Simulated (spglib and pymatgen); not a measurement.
Consider the following.

```xyz
13
Lattice="-6.1026 6.1026 2.6032 6.1026 -6.1026 2.6032 6.1026 6.1026 -2.6032" Properties=species:S:1:pos:R:3 pbc="T T T"
Pr     0.0000     0.0000     2.6032
Pr     1.5895     4.9554     0.0000
Pr     4.5131     1.1472     2.6032
Pr    -1.1472     4.5131     2.6032
Pr     7.2498     1.5895     0.0000
Pr     2.2694     1.3865     0.0000
Pr     3.8332     4.7161     2.6032
Pr     1.3865     9.9358     0.0000
Pr     4.7161    -3.8332     2.6032
Ga     4.7289     3.2911     0.0000
Ga     1.3737     2.8115     2.6032
Ga     3.2911     7.4763     0.0000
Ga     2.8115    -1.3737     2.6032
```

Problem. Find the space group, the conventional cell and the occupied Wyckoff positions.

Solution. Tetragonal, point group 4/m, Pearson symbol tI26; the primitive cell holds 13 atoms. Sites, in one of the equivalent choices of origin:

Space group I4/m (No. 87); a = 12.2052 Å, b = 12.2052 Å, c = 5.2063 Å, α = 90.00°, β = 90.00°, γ = 90.00°

```csv
atom,site,symmetry,x,y,z
Pr,2b,4/m..,0.0000,0.0000,0.5000
Pr,8h,m..,0.4060,0.1302,0.0000
Pr,8h,m..,0.1136,0.1859,0.0000
Ga,8h,m..,0.2696,0.3875,0.0000
```

Coordinates from mp-1104052 of the Materials Project (computed, not measured). Worked out with spglib and pymatgen to 0.01 Å.
